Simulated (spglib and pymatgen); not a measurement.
# CdI2 in R-3m

```cif
data_Cd6I12
_chemical_formula_sum 'Cd6 I12'
_space_group_name_H-M_alt 'R-3m :H'
_space_group_IT_number 166
_space_group_name_Hall '-R 3 2"'
_cell_length_a 4.29577
_cell_length_b 4.29577
_cell_length_c 43.79979
_cell_angle_alpha 90.000
_cell_angle_beta 90.000
_cell_angle_gamma 120.000
loop_
_atom_site_label
_atom_site_type_symbol
_atom_site_symmetry_multiplicity
_atom_site_Wyckoff_symbol
_atom_site_fract_x
_atom_site_fract_y
_atom_site_fract_z
_atom_site_occupancy
Cd1 Cd 3 a 0.00000 0.00000 0.00000 1
Cd2 Cd 3 b 0.00000 0.00000 0.50000 1
I1 I 6 c 0.00000 0.00000 0.20577 1
I2 I 6 c 0.00000 0.00000 0.37244 1
```

Question: Do the factor-group analysis of the Γ-point phonons.

Answer: Point group -3m, 6 atoms in the primitive cell, 18 modes. Γ = 2A1g + 2Eg + 4A2u + 4Eu. Acoustic: A2u + Eu. IR active: 3A2u + 3Eu. Raman active: 2A1g + 2Eg. Silent: none. (Labels as in phonopy's character tables, standard setting.)

Structure: Materials Project mp-568233, relaxed with DFT. (spglib and pymatgen; tolerance 0.01 Å.)
